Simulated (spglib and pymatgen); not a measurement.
Total pair distribution g(r) of the ideal crystal, all pairs weighted alike, broadened by a Gaussian of σ = 0.08 Å:

```
r (Å) | g(r)
      2.2 |  0.00
      2.3 |  0.01
      2.4 | ## 0.28
      2.5 | ########### 1.51
      2.6 | ################# 2.37
      2.7 | ############# 1.78
      2.8 | ################ 2.18
      2.9 | ################ 2.18
      3.0 | ###### 0.86
      3.1 | # 0.14
      3.2 | ### 0.41
      3.3 | ######## 1.11
      3.4 | ###### 0.84
      3.5 | #### 0.53
      3.6 | ######## 1.07
      3.7 | ####### 1.02
      3.8 | ### 0.35
      3.9 | #### 0.48
      4.0 | ################## 2.48
      4.1 | ############################## 4.11
      4.2 | ################ 2.24
      4.3 | ##### 0.65
      4.4 | ### 0.45
      4.5 | ####### 1.02
      4.6 | ########## 1.31
      4.7 | ##### 0.73
      4.8 | # 0.14
      4.9 | ## 0.25
      5.0 | ##### 0.62
      5.1 | #### 0.53
      5.2 | ##### 0.63
      5.3 | ######### 1.17
      5.4 | ##### 0.71
      5.5 | ## 0.23
      5.6 | ### 0.38
      5.7 | #### 0.58
      5.8 | #### 0.49
      5.9 | ####### 0.95
      6.0 | ###### 0.86
```

Q: Which structure gives this pair distribution?
(A) InS, P2₁/c (No. 14), a = 4.0862 Å, b = 11.1988 Å, c = 5.6813 Å, α = γ = 90.00°, β = 133.61°
(B) MgS, Fm-3m (No. 225), a = b = c = 5.2088 Å, α = β = γ = 90.00°
(C) In2S3, R-3c, hexagonal axes (No. 167), a = b = 6.6031 Å, c = 17.7292 Å, α = β = 90.00°, γ = 120.00°
(D) HgS, F-43m (No. 216), a = b = c = 5.9393 Å, α = β = γ = 90.00°

A: A, InS, P2₁/c (No. 14), a = 4.0862 Å, b = 11.1988 Å, c = 5.6813 Å, α = γ = 90.00°, β = 133.61°

Other candidates: HgS, DFT-relaxed, Materials Project mp-1123; In2S3, DFT-relaxed, Materials Project mp-22375; MgS, DFT-relaxed, Materials Project mp-1315.

Structure: Materials Project mp-630528, relaxed with DFT. Analysis: spglib and pymatgen, 0.01 Å.
